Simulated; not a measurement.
A run for the program: U-r2SCAN/cc-pVTZ on CH6GeO (SMILES [CH3][GeH2][OH]), a point of a bond scan (R = 3.078 Å).

Input for the program:
```yaml
crystal:
  periodic: [false, false, false]
  atoms:
    - {symbol: Ge, position_ang: [-0.09613981, 0.34000027, 0.08423690]}
    - {symbol: C, position_ang: [1.65913605, -0.52982776, 0.11738673]}
    - {symbol: O, position_ang: [-1.33293582, -0.80132518, -0.55358227]}
    - {symbol: H, position_ang: [-0.14480260, 1.51236936, -0.90726251]}
    - {symbol: H, position_ang: [-0.51197680, 0.79413728, 1.50267661]}
    - {symbol: H, position_ang: [1.64843342, -1.37892708, 0.80094309]}
    - {symbol: H, position_ang: [2.42394875, 0.17363483, 0.44922250]}
    - {symbol: H, position_ang: [1.91366738, -0.88400658, -0.88097738]}
    - {symbol: H, position_ang: [-2.00874465, -3.06155939, 1.42317523]}
basis:
  gaussian:
    orbitals: cc-pVTZ
hamiltonian:
  xc: {name: r2SCAN}
magnetization: {spin_polarized: true, initial_magnetization: 0}
```

Question: Give the final energy of this run.

Answer: -2193.7914 hartree. Its determinant has ⟨S²⟩ = 0.99, a mixture of spin states.

Question: How many basis functions does it have, and what does it roughly cost on one machine?

Answer: 187 functions; about 60 core-seconds (a rough figure).
